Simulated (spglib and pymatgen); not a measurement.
Space group Pnma (No. 62); a = 6.646 Å, b = 7.025 Å, c = 4.377 Å, α = β = γ = 90.00°

| atom | site | symmetry | x | y | z |
|---|---|---|---|---|---|
| Sm | 4c | .m. | 0.3682 | 0.2500 | 0.0658 |
| F | 4c | .m. | 0.0186 | 0.2500 | 0.9252 |
| F | 8d | 1 | 0.1656 | 0.0648 | 0.3940 |

Problem. Expand the sites to the full conventional cell.

Solution. 16 atoms, in fractional coordinates:

| atom | x | y | z |
|---|---|---|---|
| Sm | 0.1318 | 0.7500 | 0.5658 |
| Sm | 0.3682 | 0.2500 | 0.0658 |
| Sm | 0.6318 | 0.7500 | 0.9342 |
| Sm | 0.8682 | 0.2500 | 0.4342 |
| F | 0.0186 | 0.2500 | 0.9252 |
| F | 0.4814 | 0.7500 | 0.4252 |
| F | 0.5186 | 0.2500 | 0.5748 |
| F | 0.9814 | 0.7500 | 0.0748 |
| F | 0.1656 | 0.0648 | 0.3940 |
| F | 0.1656 | 0.4352 | 0.3940 |
| F | 0.3344 | 0.5648 | 0.8940 |
| F | 0.3344 | 0.9352 | 0.8940 |
| F | 0.6656 | 0.0648 | 0.1060 |
| F | 0.6656 | 0.4352 | 0.1060 |
| F | 0.8344 | 0.5648 | 0.6060 |
| F | 0.8344 | 0.9352 | 0.6060 |

Coordinates from mp-7384 of the Materials Project (computed, not measured). Analysis: spglib and pymatgen, 0.01 Å.
